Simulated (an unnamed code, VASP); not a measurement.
# CuGeBr in two plane-wave programs

Wanted: the spread between two codes on one cell, functional and k mesh. The cell is generated by rule, not measured, and may not be a known phase. The structure shown is the end of the unnamed-code relaxation below.

Program: the unnamed code. Level of theory: plane waves, with VASP 6.6.1 beside it; single point at PBEsol. Results are calculated unless marked as measured.

The structure was built from a prototype and need not be the compound's stable phase.

## 1. The starting structure

It takes space group Imm2 (No. 44, orthorhombic). The conventional cell has a = 3.984 Å, b = 4.185 Å, c = 16.781 Å, α = 90.00°, β = 90.00°, γ = 90.00°. Nearest to Br lie 4 Cu at 2.43 to 2.56 Å. Nearest to Br lie 2 Cu at 2.43 Å and 2 Ge at 2.77 Å. Nearest to Cu lie 2 Ge at 2.33 Å and 2 Br at 2.56 Å. Nearest to Cu lie 4 Br at 2.43 Å. Nearest to Ge lie 2 Ge at 2.39 Å and 2 Br at 2.77 Å. Nearest to Ge lie 2 Cu at 2.33 Å and 2 Ge at 2.39 Å. Farther neighbours and most contacts between anions are not listed.

## 2. The unnamed code: relaxation, PBEsol

The unnamed code runs on its default PAW (the set named soft_2) files.

This run makes the geometry at which the two programs are then compared.

input.yaml reads:

```yaml
crystal:
  lattice:
    - [2.84, 2.84, 0.0]
    - [-2.84, 2.84, 0.0]
    - [2.84, 0.0, 8.52]
  atoms:
    - { symbol: Br, position: [0.75, 0.75, 0.5] }
    - { symbol: Br, position: [0.083333, 0.416667, 0.833333] }
    - { symbol: Cu, position: [0.333333, 0.666667, 0.333333] }
    - { symbol: Cu, position: [0.666667, 0.333333, 0.666667] }
    - { symbol: Ge, position: [0.0, 0.0, 0.0] }
    - { symbol: Ge, position: [0.416667, 0.083333, 0.166667] }
kpoints:
  mp_grid: { grid: [6, 6, 6] }
hamiltonian:
  xc: pbesol
scf:
  occupations: { method: gaussian, width: 0.1 }
output:
  forces: true
  stress: true
  eigenvalues: true
relax:
  adjacent_minimum: "off"
  f_tol: 0.05
  max_steps: 80
  cell: { stress_tol: 0.5 }
```

Started as:

```bash
> dft run input.yaml --threads 4 --pin off --max-ram 14336MiB --backend cpu --events-out ev --progress --plain --runs-dir out
```

Numbers of over 12 decimals in the logs are rounded to 6 here.

Output:

```text
Warning: the atoms were moved onto the symmetric positions of the space group found under crystal.symmetry.tolerance 1.0e-5 (fractional; no operation is sought that the atoms, as they stand in a round, miss by more than twice it, and no atom is moved by as much as it), and the run uses the moved positions. Before a round's move an operation carried an atom to 5.68e-6 Å from where it should land, the largest such dist [...]
The last accepted step is kept in <dir> (removed where the run ends without a failure and the disk answers)
Engine: dft, aarch64-unknown-linux-gnu
Pseudopotentials: kind: paw
Pseudopotential: Br, paw, valence charge 7, recommended cutoff 420 eV (normal), Br.paw
Pseudopotential: Cu, paw, valence charge 19, recommended cutoff 420 eV (normal), Cu.paw
Pseudopotential: Ge, paw, valence charge 14, recommended cutoff 420 eV (normal), Ge.paw
Functional definition: PBEsol
  exchange = pbesol_x
  correlation = pbesol_c
Crystal: 6 atoms, lattice volume = 137.438 Å³
Basis set: ecut = 420 eV, 2649 PW (Γ), exchange–correlation on 54×54×128 points (8 copies of the dense FFT grid, shifted against one another)
Bands: 48, of which v1, the nominal top of the filled ones, is band 40 counted from 1 (39 counted from 0)
Symmetry: 4 space group operations
Space group: Imm2 (ITA 44), of the structure as read, at distance tolerance 5.2e-5 Å
k-points: 46 of 216 (time reversal used)
Non-local potential: Br, projectors of the file, l = 0: 2, l = 1: 2, l = 2: 2
Non-local potential: Cu, projectors of the file, l = 0: 3, l = 1: 2, l = 2: 3, l = 3: 1
Non-local potential: Ge, projectors of the file, l = 0: 2, l = 1: 2, l = 2: 3, l = 3: 1
PAW form: soft (Blöchl's): semilocal exchange-correlation on the pseudo side does not see the compensation charge
PAW frozen core: Br, regenerated for the run's functional, and the local potential with it (the file was generated under x = pbe(κ = 0.804, μ = 0.219515), c = pbe(β = 0.066725))
PAW frozen core: Cu, regenerated for the run's functional, and the local potential with it (the file was generated under x = pbe(κ = 0.804, μ = 0.219515), c = pbe(β = 0.066725))
PAW frozen core: Ge, regenerated for the run's functional, and the local potential with it (the file was generated under x = pbe(κ = 0.804, μ = 0.219515), c = pbe(β = 0.066725))
PAW one-centre angular grid: Br, 110 points (default); XC on 64 Gauss nodes
PAW one-centre angular grid: Cu, 590 points (default); XC on 64 Gauss nodes
PAW one-centre angular grid: Ge, 590 points (default); XC on 64 Gauss nodes
Initial density: superposition of atomic densities (neutral atoms: chi_scale 0, normalization atom), corrected by the library's trained network
Initial wavefunctions: pseudopotential atomic-orbital guess
Functional: x = pbesol(κ = 0.804, μ = 0.123457), c = pbesol(β = 0.046)
SCF iter   1: F=—  HF=-27156.531174 eV  |F-HF|=—  |Δ(HF+E_count)|=         —  Δρ=1.12e-2  dr2=1.84e-1  ethr=1.77e-3  ⟨swp⟩=6.8  Hψ=8736  notcnv=0
preconditioner: auto → Resta (q_TF=auto, 2.493 Å⁻¹)  ε∞=4.0  [insulator: Δε(μ)=0.178 eV  Ē_g=14.545 eV  σ=0.100 eV  W_gap=0.78  n_scr=42 (ndim 8)  ℏωp=25.3 eV  f_vac=0.090  D(μ)=0.32/eV (n_scr^D=0)  ε∞_Penn≈4.0]
SCF iter   2: F=—  HF=-27156.531368 eV  |F-HF|=—  |Δ(HF+E_count)|=   1.94e-4  Δρ=1.17e-2  dr2=1.34e-1  ethr=2.29e-4  ⟨swp⟩=2.0  Hψ=4537  notcnv=0  defer=111
preconditioner: auto → LDOS  [insulator: Δε(μ)=0.153 eV  Ē_g=14.665 eV  σ=0.100 eV  W_gap=0.72  n_scr=42 (ndim 8)  ℏωp=25.3 eV  f_vac=0.088  D(μ)=0.49/eV (n_scr^D=2)  ε∞_Penn≈4.0  β→1.0]
SCF iter   3: F=—  HF=-27156.501749 eV  |F-HF|=—  |Δ(HF+E_count)|=   2.96e-2  Δρ=1.54e-3  dr2=3.74e-3  ethr=1.68e-4  ⟨swp⟩=2.0  Hψ=2916  notcnv=0  defer=111
SCF iter   4: F=—  HF=-27156.501925 eV  |F-HF|=—  |Δ(HF+E_count)|=   1.76e-4  Δρ=1.96e-3  dr2=4.12e-3  ethr=4.68e-6  ⟨swp⟩=2.0  Hψ=4280  notcnv=0  defer=104
SCF iter   5: F=—  HF=-27156.501439 eV  |F-HF|=—  |Δ(HF+E_count)|=   4.86e-4  Δρ=1.29e-3  dr2=1.70e-3  ethr=4.68e-6  ⟨swp⟩=2.0  Hψ=3927  notcnv=0  defer=104
[...]
SCF 4 converged in 7 iterations: F = -27156.969399 eV  dr2 = 1.47e-7
relax step   4: F+E_penalty+E_count = -27156.96939949 eV  Δ(F+E_penalty+E_count) = -9.117e-2 eV  max|allowed force component| = 1.094e-1 eV/Å  Δτ_max = 0.0878 Å  P = +0.397 GPa  Ω = 138.834 Å³  energy of the carried Pulay correction = -3.419e-4 eV  (7 SCF iters, dr2 threshold 6.00e-7 eV, accepted)
[...]
relax step   5: F+E_penalty+E_count = -27156.97575021 eV  Δ(F+E_penalty+E_count) = -6.351e-3 eV  max|allowed force component| = 4.015e-2 eV/Å  Δτ_max = 0.0208 Å  P = +0.059 GPa  Ω = 139.872 Å³  energy of the carried Pulay correction = -5.937e-4 eV  (6 SCF iters, dr2 threshold 6.00e-7 eV, accepted)
[...]
relax step   6: F+E_penalty+E_count = -27156.97639490 eV  Δ(F+E_penalty+E_count) = -6.447e-4 eV  max|allowed force component| = 4.014e-2 eV/Å  Δτ_max = 0.0000 Å  P = +0.061 GPa  Ω = 139.872 Å³  stress off target by 2.93e-1 GPa  SCF on the basis re-selected at this cell (its energy is not comparable with the rows above)  (7 SCF iters)
basis re-selected at this cell: Δ(F+E_penalty+E_count) = -6.447e-4 eV, ΔP = +0.002 GPa vs the last step (what re-selecting the basis moved, of the pressure what is left beyond the Pulay correction that the steps carried, after the strain that the cell walked since its last selection, with what the two solves' SCF thresholds leave and, on support functions, any second-order correction that the steps lacked; it is no measure of the basis error at this ecutwfc). The dense FFT grid was sized anew with the basis: this SCF ran on 27×30×60 points, the steps before it on 27×27×64, so part of this shift can come from that change (see relax.cell in the input reference). [rest of the remark cut]
SCF converged after 7 iterations
Free energy (F): -27156.976395 eV
Harris-Foulkes:  -27156.976395 eV  (|F-HF|=2.55e-9)
Internal energy: -27156.970293 eV  (E = F + TS)
E sigma→0 (E₀):  -27156.973344 eV
Entropy (-TS):   -0.006102 eV (-1.017 meV/atom)
Fermi energy:    7.332477 eV
--- Per-component energies (eV) ---
  E_band       = -1399.382639
  E_kinetic    = 1088.219675
  E_local      = -17787.223852  (includes V_loc(G=0)·N_el)
  E_nonlocal   = 1782.689576
  E_hartree    = 7827.051534
  E_xc         = -845.955873
  E_vxc        = -561.241079  (∫ρ·V_xc dr)
  E_paw        = -11631.521486  (= ΣΔE_a)
  E_vpaw       = -1575.933827  (= ΣTr[D̂ρ^β])
  E_aug_tail   = 0.001115  (compensation charges beyond the density's cutoff)
  E_ewald      = -7592.663799
  E_core_change = 2.432817  (= ΣΔE_core)
  E_smearing   = -0.006102  (= −TS)
  E_closure    = -0.000000  (closes the sum)
  Σ components = -27156.976395   (vs F -27156.976395, Δ=0.00e0)
--- Forces (eV/Å), atoms counted from 1 ---
  atom   1  Br     0.00000000    -0.00000000     0.00181548
  atom   2  Br     0.00000000     0.00000000    -0.03778110
  atom   3  Cu    -0.00000000     0.00000000    -0.02324673
  atom   4  Cu    -0.00000000     0.00000000     0.01428786
  atom   5  Ge    -0.00000000     0.00000000     0.04013939
  atom   6  Ge     0.00000000    -0.00000000     0.00480332
  max |Σ_I F_I| component: 1.82e-5 eV/Å
--- Stress (GPa, compression-positive) ---
        0.142961      -0.149860       0.000000
       -0.149860       0.142961       0.000000
       -0.000000       0.000000      -0.102803
  P = ⅓ Tr σ = 0.0610 GPa (0.610 kbar)
--- Band table (eV; the first three rows and the last of 46) ---
  k-point 0: bands = [... 36 lower, 5.8472, 6.4191, 6.6674, 7.2375, 7.3759, 8.5506, 9.7376, 10.2632, ... 4 higher]
  k-point 1: bands = [... 36 lower, 5.8871, 6.2691, 6.6067, 7.2977, 7.4694, 8.5278, 9.7743, 10.3525, ... 4 higher]
  k-point 2: bands = [... 36 lower, 5.9782, 6.0703, 6.4424, 7.1364, 7.8645, 8.4609, 9.7970, 10.4951, ... 4 higher]
  k-point 45: bands = [... 36 lower, 5.1586, 5.4446, 5.5370, 5.9186, 7.6110, 7.7436, 10.3382, 10.9186, ... 4 higher]
--- Relaxed structure (5 steps of the walk, 5 accepted, 1 SCFs on fresh bases) ---
  F+E_penalty+E_count = -27156.97639490 eV   max|allowed force component| = 4.014e-2 eV/Å   (the final SCF, on the basis selected at the relaxed cell)
  cell:  # Å, volume = 139.8719 Å³
    - [2.817002, 2.817002, -8.470458549865316e-18]
    - [-2.958899, 2.958899, 5.9359229178369725e-19]
    - [2.887951, -0.070949, 8.390407]
  atoms:
    - { symbol: Br, position: [0.748976, 0.751024, 0.502047] }
    - { symbol: Br, position: [0.092481, 0.407519, 0.815038] }
    - { symbol: Cu, position: [0.344338, 0.655662, 0.311324] }
    - { symbol: Cu, position: [0.675448, 0.324552, 0.649105] }
    - { symbol: Ge, position: [-0.016059, 0.016059, 0.032117] }
    - { symbol: Ge, position: [0.404816, 0.095184, 0.190369] }
```

It took 62 s on 4 threads of Arm Neoverse V1, shared host; peak memory 0.63 GiB.

## 3. VASP: single point, PBEsol

The same cell, functional, mesh and smearing now go to VASP, with its own data sets and cutoff.

Lines of VASP's logs that name or quote its potential files are left out.

INCAR reads:

```
SYSTEM = CuGeBr
PREC = Accurate
ENCUT = 410
EDIFF = 1E-06
NELM = 100
ISMEAR = 0
SIGMA = 0.1
LREAL = .FALSE.
ALGO = Normal
GGA = PS
NBANDS = 39
LASPH = .TRUE.
LORBIT = 11
LWAVE = .FALSE.
LCHARG = .FALSE.
KPAR = 2
ISIF = 2
```

POSCAR reads:

```
CuGeBr
1.0
    2.8170024025      2.8170024025      0.0000000000
   -2.9588994102      2.9588994102      0.0000000000
    2.8879509063     -0.0709485039      8.3904073817
Br Cu Ge
2 2 2
Direct
    0.7489763605      0.7510236395      0.5020472790
    0.0924812241      0.4075187759      0.8150375518
    0.3443378805      0.6556621195      0.3113242390
    0.6754476245      0.3245523755      0.6491047510
    0.9839413593      0.0160586407      0.0321172813
    0.4048155511      0.0951844489      0.1903688979
```

KPOINTS reads:

```
Automatic mesh
0
Gamma
6 6 6
0 0 0
```

PAW data sets: Br, Cu and Ge_d (PBE family, release 64).

Started as:

```bash
> mpirun -np 2 vasp_std
```

Output:

```text
[banner, memory and clock lines left out]
running    2 mpi-ranks, on    1 nodes
 distrk:  each k-point on    1 cores,    2 groups
 distr:  one band on    1 cores,    1 groups

 POSCAR found type information on POSCAR BrCuGe
 POSCAR found :  3 types and       6 ions
|                                                                             |
|               ----> ADVICE to this user running VASP <----                  |
|                                                                             |
|     You enforced a specific xc type in the INCAR file but a different       |
|     [... a line on the potential file left out ...]
|     I HOPE YOU KNOW WHAT YOU ARE DOING!                                     |
|                                                                             |

 LDA part: xc-table for (Slater+PW92), standard interpolation
 POSCAR, INCAR and KPOINTS ok, starting setup
 FFT: planning ... GRIDC
 FFT: planning ... GRID_SOFT
 FFT: planning ... GRID
 WAVECAR not read
 entering main loop
       N       E                     dE             d eps       ncg     rms          rms(c)
DAV:   1     0.629517358927E+03    0.62952E+03   -0.24592E+04  4239   0.286E+03
DAV:   2     0.951410218173E+02   -0.53438E+03   -0.51175E+03  3588   0.761E+02
DAV:   3    -0.151290665787E+02   -0.11027E+03   -0.10633E+03  4346   0.221E+02
DAV:   4    -0.232315045491E+02   -0.81024E+01   -0.80228E+01  4339   0.671E+01
DAV:   5    -0.236044543335E+02   -0.37295E+00   -0.37266E+00  4958   0.153E+01    0.141E+01
DAV:   6    -0.243410419887E+02   -0.73659E+00   -0.34962E+01  4667   0.106E+02    0.105E+01
DAV:   7    -0.216963112391E+02    0.26447E+01   -0.10049E+01  5160   0.771E+01    0.379E+00
DAV:   8    -0.218738721732E+02   -0.17756E+00   -0.38864E+00  5408   0.308E+01    0.357E+00
DAV:   9    -0.217553053237E+02    0.11857E+00   -0.68709E-01  5145   0.159E+01    0.186E+00
DAV:  10    -0.217286429005E+02    0.26662E-01   -0.14495E-01  5480   0.826E+00    0.705E-01
DAV:  11    -0.217332124460E+02   -0.45695E-02   -0.30445E-02  5322   0.233E+00    0.419E-01
DAV:  12    -0.217300095358E+02    0.32029E-02   -0.16471E-02  4546   0.248E+00    0.642E-02
DAV:  13    -0.217302000837E+02   -0.19055E-03   -0.21862E-03  5293   0.566E-01    0.503E-02
DAV:  14    -0.217302078429E+02   -0.77593E-05   -0.11532E-04  5280   0.167E-01    0.210E-02
DAV:  15    -0.217302064877E+02    0.13553E-05   -0.58641E-05  4876   0.128E-01    0.805E-03
DAV:  16    -0.217302066849E+02   -0.19717E-06   -0.72300E-06  4373   0.291E-02
   1 F= -.21730207E+02 E0= -.21727120E+02  d E =-.617256E-02
```

Parts of OUTCAR (step 3):

```text
ion  position               nearest neighbor table
   1  0.749  0.751  0.502-   4 2.43   4 2.43   3 2.56   3 2.56
   2  0.092  0.408  0.815-   4 2.43   4 2.43   5 2.77   5 2.77
   3  0.344  0.656  0.311-   6 2.33   6 2.33   1 2.56   1 2.56
   4  0.675  0.325  0.649-   1 2.43   1 2.43   2 2.43   2 2.43
   5  0.984  0.016  0.032-   6 2.39   6 2.39   2 2.77   2 2.77
   6  0.405  0.095  0.190-   3 2.33   3 2.33   5 2.39   5 2.39

  LATTYP: Found a body centered orthorhombic cell.
 ALAT       =     3.9838430029
 B/A-ratio  =     1.0503716318
 C/A-ratio  =     4.2122178890

 Subroutine GETGRP returns: Found  4 space group operations
 (whereof  4 operations were pure point group operations)

The static configuration has the point symmetry C_2v.

 Found     46 irreducible k-points:

   k-points           NKPTS =     46   k-points in BZ     NKDIM =     46   number of bands    NBANDS=     39

   dimension x,y,z NGX =    28 NGY =   28 NGZ =   60
   dimension x,y,z NGXF=    56 NGYF=   56 NGZF=  120

   ENCUT  =  410.0 eV  30.13 Ry    5.49 a.u.   6.58  6.91 14.65*2*pi/ulx,y,z

   NELECT =      64.0000    total number of electrons

 k-points in reciprocal lattice and weights: Automatic mesh
   0.00000000  0.00000000  0.00000000       0.005
   0.16666667  0.00000000 -0.00000000       0.019
   0.33333333  0.00000000  0.00000000       0.019
   0.50000000  0.00000000  0.00000000       0.009
   0.00000000  0.16666667 -0.00000000       0.019
   0.16666667  0.16666667 -0.00000000       0.019
   0.33333333  0.16666667  0.00000000       0.037
   0.50000000  0.16666667  0.00000000       0.037
  -0.33333333  0.16666667  0.00000000       0.037
[...]
0.00000000  0.33333333  0.33333333       0.009
   0.00000000  0.00000000  0.50000000       0.005

 average (electrostatic) potential at core
       1 -63.3986       2 -63.7011       3 -67.0488       4 -66.7901       5 -75.7764
       6 -74.7801

 E-fermi :   3.7072

 k-point     1 :       0.0000    0.0000    0.0000
  band No.  band energies     occupation
    ...
     29       2.2205      2.00000
     30       2.7914      2.00000
     31       3.0360      2.00000
     32       3.6175      1.79532
     33       3.7481      0.56238
     34       4.9296      0.00000
     35       6.1183      0.00000
     36       6.6449      0.00000
     37       6.7560      0.00000
     38       7.5727      0.00000
    ...

 k-point     2 :       0.1667    0.0000   -0.0000
  band No.  band energies     occupation
    ...
     27       1.6217      2.00000
     28       1.8724      2.00000
     29       2.2798      2.00000
     30       2.3711      2.00000
     31       2.8621      2.00000
     32       3.8143      0.12974
     33       4.0160      0.00001
     34       6.0049      0.00000
     35       6.5421      0.00000
     36       6.5914      0.00000
    ...

 k-point     3 :       0.3333    0.0000    0.0000
  band No.  band energies     occupation
    ...
     27       1.5677      2.00000
     28       1.8613      2.00000
     29       2.0375      2.00000
     30       2.3470      2.00000
     31       2.7016      2.00000
     32       3.7700      0.37409
     33       4.1389      0.00000
     34       5.9983      0.00000
     35       6.0200      0.00000
     36       7.4915      0.00000
    ...

  Total       -0.1033918     -0.1033918     -0.3336824     -0.1739621      0.0000000      0.0000000
  in kB       -1.1843127     -1.1843127     -3.8222005     -1.9926673      0.0000000      0.0000000
  external PRESSURE =      -2.0636086 kB  Pullay stress =       0.0000000 kB

  energy-cutoff  :      410.00
  volume of cell :      139.87
      direct lattice vectors                 reciprocal lattice vectors
     2.817002403  2.817002403  0.000000000     0.177493636  0.177493636 -0.059591862
    -2.958899410  2.958899410  0.000000000    -0.168981750  0.168981750  0.059591862
     2.887950906 -0.070948504  8.390407382     0.000000000  0.000000000  0.119183724

 POSITION                                       TOTAL-FORCE (eV/Angst)
 -----------------------------------------------------------------------------------
      1.33755      4.29645      4.21238        -0.000000     -0.000000      0.002113
      1.40850      1.40850      6.83850         0.000000      0.000000     -0.026148
     -0.07095      2.88795      2.61214         0.000000      0.000000     -0.017597
      2.81700      2.81700      5.44625        -0.000000     -0.000000      0.011268
      2.81700      2.81700      0.26948        -0.000000     -0.000000      0.055642
      1.40850      1.40850      1.59727         0.000000      0.000000     -0.025279
 -----------------------------------------------------------------------------------
    total drift:                               -0.000064      0.000032      0.001985

  FREE ENERGIE OF THE ION-ELECTRON SYSTEM (eV)
  ---------------------------------------------------
  free  energy   TOTEN  =       -21.7302066849 eV

  energy  without entropy=      -21.7240341288  energy(sigma->0) =      -21.72712041

 total charge
# of ion       s       p       d       tot
------------------------------------------
    1        1.598   3.189   0.050   4.838
    2        1.613   3.165   0.045   4.823
    3        0.424   0.306   9.231   9.960
    4        0.318   0.278   9.340   9.936
    5        1.245   0.973  10.017  12.235
    6        1.167   1.245  10.029  12.442
--------------------------------------------------
tot          6.366   9.157  38.711  54.234

[... 3 further parts left out ...]
```

This run has no spin polarisation, so a moment on Cu, if there is one, isn't seen.

## 4. Comparison

Known differences besides the potentials themselves: the data sets hold 80 valence electrons in the unnamed code (default PAW (the set named soft_2) files) and 64 in VASP; the cutoff is 420 eV in the unnamed code and 410 eV in VASP; the unnamed code makes its cores anew for this functional, VASP keeps those of its PBE data sets; the unnamed code's pressure holds a Pulay correction, VASP's none. Total energies have different zeros and are not compared.

Both answers:

```
      quantity  unnamed  VASP  difference
pressure (GPa)    0.06  -0.21       +0.27
```

At this near-relaxed geometry the largest component of a force difference is 30 meV/Å.

## 5. Results

```
difference in pressure (single point, PBEsol)  : 0.27 GPa
r.m.s. force difference (single point, PBEsol) : 8.6 meV/Å
```

**Reading.** The r.m.s. force difference is 8.6 meV/Å (single point, PBEsol), within the 12 meV/Å picked in this series as the mark of a large difference. Such differences can come from data sets, numerical settings and the points named under the comparisons, not from the functional's error against experiment.

[Lines on the potential files, build, host, timing and source positions are cut from VASP's logs without a mark.]

[Logs are printed without paths, hosts, clocks, repeated set-up lines and the standing remarks that a program may print on its own settings, such as how far it seeks lower states.]

[Hosts, paths, dates, database ids (printed as entryN), source tags and the programs' standing remarks are cut or masked in the printed files.]
